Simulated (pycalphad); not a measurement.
All values are pycalphad results on the COST 507 light-alloy database (1999) (1 atm), not direct measurements. The database dates from 1999; later assessments differ in places, in temperatures and in the compounds included. Amounts are mole fractions of atoms. Kinetics are ignored, which matters at the lower temperatures.

### Question
Give the equilibrium state of Al-61.6Ti (at.%) at 727 °C.

### Answer
```
T = 1000.00 K, P = 101325 Pa, N = 1 mol of atoms
G = -70989 J/mol, H = -12631 J/mol, S = 58.36 J/(mol K)  (SER reference)
chemical potentials (J/mol): Al -86033, Ti -61611
phase             fraction      x(Al)      x(Ti)
ALM_D019            0.8282     0.3614     0.6386
ALTI                0.1718     0.4929     0.5071
```

### Question
Give the equilibrium state of Al-61.6Ti (at.%) at 1377 °C.

### Answer
```
T = 1650.00 K, P = 101325 Pa, N = 1 mol of atoms
G = -115723 J/mol, H = 14034 J/mol, S = 78.64 J/(mol K)  (SER reference)
chemical potentials (J/mol): Al -126540, Ti -108980
phase             fraction      x(Al)      x(Ti)
HCP_A3              0.8980     0.3856     0.6144
BCC_A2              0.1020     0.3699     0.6301
```

Database names, with the compositions (at.%) that they take in these runs: ALM_D019: Ti 62-68 Al 32-38; ALTI: Ti 50 Al 49. BCC_A2 is bcc; HCP_A3 is hcp.
